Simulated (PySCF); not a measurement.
Gas-phase reaction: 2 C₂F₅ + CH₃F ⇌ 3 CHF + 2 CF₄

Energies from PySCF, thermal terms from the rigid-rotor harmonic-oscillator model, ideal gas at 1 bar. † marks an energy on the PBE0/def2-TZVP geometry and frequencies; other levels use their own. MP2 and CCSD(T) freeze the core. 6-31G* has spherical d functions here. Open shells (unrestricted): C₂F₅ (multiplicity 2); the rest are closed-shell singlets. B3LYP is the form with VWN-RPA correlation. C₂F₅, CHF: computed as isolated molecules; such fragments, hydroxides, amides, oligomers or adducts are transient or little studied in the gas. MP2 isn't extrapolated to the basis-set limit; its ΔH°(298 K) is 649.4 kJ in def2-SVP and 647.0 kJ in def2-TZVPP. CCSD(T) isn't extrapolated to the basis-set limit. The harmonic model lacks anharmonicity and excited electronic states, which grow with temperature; levels with a mode under 35 cm⁻¹ are left out. Internal rotation in C₂F₅ is treated as a harmonic vibration of one conformer, which makes the entropy rough.

```csv
level,"ΔE electronic, kJ","ΔH°(298 K), kJ","ΔS°(298 K), J/K","ΔG°(1400 K), kJ"
B3LYP/6-31G*,681,644,285,257
CCSD(T)/def2-SVP†,629,592,289,199
HF/def2-TZVP†,621,584,289,191
M06-2X/def2-TZVP†,668,631,289,238
MP2/def2-TZVPP†,684,647,289,254
PBE/def2-TZVP†,715,678,289,286
PBE0/def2-QZVP†,727,690,289,297
PBE0/def2-TZVP,726,689,289,297
r2SCAN/def2-TZVP†,749,712,289,319
LDA/def2-TZVP†,820,783,289,390
ωB97X-V/def2-TZVP†,674,637,289,245
```
ΔH° is lowest at HF/def2-TZVP† and highest at LDA/def2-TZVP†. No reference value is set beside these.
